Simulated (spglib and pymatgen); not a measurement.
Film: SmCuPb, P6₃/mmc (No. 194), a = b = 4.6188 Å, c = 7.7132 Å, α = β = 90.00°, γ = 120.00°.

Substrate: MgO, Fm-3m (No. 225), a = b = c = 4.1940 Å, α = β = γ = 90.00°; face (001).

Q: How well do low-index faces of SmCuPb match MgO (001)? Give a small common cell within about 3 % in length and 1 % in angle.

A: This is not unique; one that fits is lattice matching after Zur and McGill, cells up to 250 Å², about 3 % in length and 1 % in angle, strain as put on the film; geometry alone, chemistry at the interface ignored.

```
film face  film meshes  substrate meshes  area (Å²)  side 1 (Å)  side 2 (Å)  angle (°)  strain 1 (%)  strain 2 (%)
---------  -----------  ----------------  ---------  ----------  ----------  ---------  ------------  ------------
(001)               12                25      219.9        9.38       23.91       78.7          +1.5          -2.2
(100)                6                24      211.1       11.86       18.04       80.5          -1.4          +0.3
(110)             none                 –          –           –           –          –             –             –
(101)                5                24      211.1       14.83       14.83       73.7          +2.6          +2.6
```

MgO: Structure: Materials Project mp-1265, relaxed with DFT.

Structure: Materials Project mp-1077744, relaxed with DFT. Analysis: spglib and pymatgen, 0.01 Å.
